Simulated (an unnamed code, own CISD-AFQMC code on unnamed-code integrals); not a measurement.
CH2O, SMILES `[CH]O` (H–C–O–H torsion 0°) (charge 0, multiplicity 1).

Cartesian coordinates (Å):
```xyz
4

C      0.6196     0.5524    -0.0083
O     -0.6723     0.4216     0.0073
H      1.0596    -0.4802    -0.0120
H     -1.0069    -0.4937     0.0131
```
Charge 0, multiplicity 1.

Frozen-core correlation energies in cc-pVDZ at a geometry from PBE0-D3(BJ)/def2-TZVP, on an HF energy of -113.79202 Ha (<S^2> = 0.00, restricted and unstable towards unrestricted orbitals). Wave-function levels are from the unnamed code, the walk from an own CISD-AFQMC code on the unnamed code integrals (time step 0.005/Ha, trial state from CCSD amplitudes, largest double 0.08).

```csv
level,correlation energy (mHa)
MP2,-303.2
CCSD,-326.6
CCSD(T),-335.7
CCSDTQ,-337.1
```

Question: What correlation energy does phaseless AFQMC give, and where does it lie among these levels?

Answer: -336.6 ± 0.4 mHa (one standard error). AFQMC minus each level: MP2 -33.3 mHa, CCSD -9.9 mHa, CCSD(T) -0.9 mHa, CCSDTQ +0.5 mHa.
